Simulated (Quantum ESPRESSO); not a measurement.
```yaml
crystal:
  lattice:
    - [0.00000, 5.95189, 5.95189]
    - [5.95189, 0.00000, 5.95189]
    - [5.95189, 5.95189, 0.00000]
  atoms:
    - { symbol: Rb, position: [0.75000, 0.75000, 0.75000] }
    - { symbol: Rb, position: [0.25000, 0.25000, 0.25000] }
    - { symbol: Rb, position: [0.50000, 0.50000, 0.50000] }
    - { symbol: In, position: [0.00000, 0.00000, 0.00000] }
    - { symbol: Br, position: [0.77289, 0.22711, 0.22711] }
    - { symbol: Br, position: [0.22711, 0.77289, 0.77289] }
    - { symbol: Br, position: [0.22711, 0.77289, 0.22711] }
    - { symbol: Br, position: [0.77289, 0.22711, 0.77289] }
    - { symbol: Br, position: [0.22711, 0.22711, 0.77289] }
    - { symbol: Br, position: [0.77289, 0.77289, 0.22711] }
```
The cell comes from the Materials Project (a computed structure). It is Rb3InBr6 in Fm-3m; whether this form has been observed was not checked. Stability against distortions was not tested.

A lattice sum over point charges, one formal value an element (Rb +1, In +3, Br -1), with no Sternheimer factor, costs far less than a self-consistent run. Taken along the main axis of each site's self-consistent tensor, it gives:

```csv
site,"V along that axis, point charges (a.u.)"
"Br (atoms 5, 6, 7, 8, 9, 10)",0.038
```

**Question.** How do the values of PBE PAW (JTH datasets; density from pw.x of a modified build of Quantum ESPRESSO, gradients reconstructed from it by a script) compare?

**Answer.** 
```json
[
 {"site": "Br", "Vzz, PAW (a.u.)": "2.509", "PAW over point charges": "65"}
]
```
  Cores are frozen. Against all-electron runs on small test molecules, this scheme's |Vzz| missed by −5 % on Br.
